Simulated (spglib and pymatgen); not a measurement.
```cif
data_H2Mg4O5
_chemical_formula_sum 'Mg4 H2 O5'
_space_group_name_H-M_alt 'P-3m1'
_space_group_IT_number 164
_space_group_name_Hall '-P 3 2"'
_cell_length_a 3.01745
_cell_length_b 3.01745
_cell_length_c 11.94788
_cell_angle_alpha 90.000
_cell_angle_beta 90.000
_cell_angle_gamma 120.000
loop_
_atom_site_label
_atom_site_type_symbol
_atom_site_symmetry_multiplicity
_atom_site_Wyckoff_symbol
_atom_site_fract_x
_atom_site_fract_y
_atom_site_fract_z
_atom_site_occupancy
Mg1 Mg 2 d 0.33333 0.66667 0.10073 1
Mg2 Mg 2 c 0.00000 0.00000 0.30345 1
H1 H 2 d 0.33333 0.66667 0.47279 1
O1 O 2 d 0.66667 0.33333 0.20190 1
O2 O 2 d 0.33333 0.66667 0.39229 1
O3 O 1 a 0.00000 0.00000 0.00000 1
```

Decompose the zone-centre vibrations into irreducible representations and say which are IR or Raman active.

Point group -3m, 11 atoms in the primitive cell, 33 modes. Γ = 5A1g + 5Eg + 6A2u + 6Eu. Acoustic: A2u + Eu. IR active: 5A2u + 5Eu. Raman active: 5A1g + 5Eg. Silent: none. (Labels as in phonopy's character tables, standard setting.)

Structure: Materials Project mp-30242, relaxed with DFT. By spglib and pymatgen, symprec 0.01 Å.
